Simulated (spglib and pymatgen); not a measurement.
**SmTl in Pm-3m**

Space group Pm-3m (No. 221); a = 3.870 Å, b = 3.870 Å, c = 3.870 Å, α = 90.00°, β = 90.00°, γ = 90.00°

```
atom  site  symmetry       x       y       z
----  ----  --------  ------  ------  ------
Sm      1a      m-3m  0.0000  0.0000  0.0000
Tl      1b      m-3m  0.5000  0.5000  0.5000
```

Question: What layers does a cut along (111) meet, and what is the surface unit cell?

Answer: Surface mesh 5.473 Å × 5.473 Å, angle 120.0°, area 25.94 Å². The stacking repeats (up to a lateral shift) every 2.234 Å. Layers (atoms within 0.1 Å grouped), per mesh:

```csv
layer,height (Å),atoms,gap to next (Å)
1,0.00,Sm,1.12
2,1.12,Tl,1.12
```

The structure is the DFT-relaxed one (GGA, GGA+U or r2SCAN) of Materials Project entry mp-11568. Analysis: spglib and pymatgen, 0.01 Å.
